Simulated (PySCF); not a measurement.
Gas-phase reaction: SiHCl2 + SiH3Cl → SiH2Cl + SiH2Cl2

Energies from PySCF (xtb for GFN2), thermal terms from the rigid-rotor harmonic-oscillator model, ideal gas at 1 bar. † marks an energy on the PBE0/def2-TZVP geometry and frequencies; other levels use their own. MP2 and CCSD(T) freeze the core. 6-31G* has spherical d functions here. Open shells (unrestricted): SiHCl2 (multiplicity 2), SiH2Cl (multiplicity 2); the rest are closed-shell singlets. GFN2 has no spin-polarisation term. B3LYP is the form with VWN-RPA correlation. SiHCl2, SiH2Cl: computed as isolated molecules; such fragments, hydroxides, amides, oligomers or adducts are transient or little studied in the gas. MP2 isn't extrapolated to the basis-set limit; its ΔH°(298 K) is -2.9 kJ in def2-SVP and -1.7 kJ in def2-TZVPP. CCSD(T) isn't extrapolated to the basis-set limit; its ΔH°(298 K) is -2.2 kJ in def2-SVP and -1.2 kJ in def2-TZVPP. The harmonic model lacks anharmonicity and excited electronic states, which grow with temperature; levels with a mode under 35 cm⁻¹ are left out.

```json
[
 {"level": "B3LYP/6-31G*", "ΔE electronic, kJ": "4", "ΔH°(298 K), kJ": "3", "ΔS°(298 K), J/K": "1", "ΔG°(600 K), kJ": "2"},
 {"level": "CCSD(T)/def2-TZVPP†", "ΔE electronic, kJ": "-1", "ΔH°(298 K), kJ": "-1", "ΔS°(298 K), J/K": "2", "ΔG°(600 K), kJ": "-2"},
 {"level": "GFN2-xTB", "ΔE electronic, kJ": "1", "ΔH°(298 K), kJ": "1", "ΔS°(298 K), J/K": "2", "ΔG°(600 K), kJ": "0"},
 {"level": "HF/6-31G*", "ΔE electronic, kJ": "-2", "ΔH°(298 K), kJ": "-2", "ΔS°(298 K), J/K": "2", "ΔG°(600 K), kJ": "-3"},
 {"level": "MP2/def2-TZVPP†", "ΔE electronic, kJ": "-1", "ΔH°(298 K), kJ": "-2", "ΔS°(298 K), J/K": "2", "ΔG°(600 K), kJ": "-3"},
 {"level": "PBE/def2-SVP", "ΔE electronic, kJ": "4", "ΔH°(298 K), kJ": "4", "ΔS°(298 K), J/K": "2", "ΔG°(600 K), kJ": "3"},
 {"level": "PBE/def2-TZVP†", "ΔE electronic, kJ": "4", "ΔH°(298 K), kJ": "4", "ΔS°(298 K), J/K": "2", "ΔG°(600 K), kJ": "2"},
 {"level": "r2SCAN/def2-TZVP†", "ΔE electronic, kJ": "2", "ΔH°(298 K), kJ": "2", "ΔS°(298 K), J/K": "2", "ΔG°(600 K), kJ": "1"},
 {"level": "ωB97X-V/def2-TZVP†", "ΔE electronic, kJ": "1", "ΔH°(298 K), kJ": "0", "ΔS°(298 K), J/K": "2", "ΔG°(600 K), kJ": "-1"}
]
```
ΔH° is lowest at HF/6-31G* and highest at PBE/def2-SVP. No reference value is set beside these.
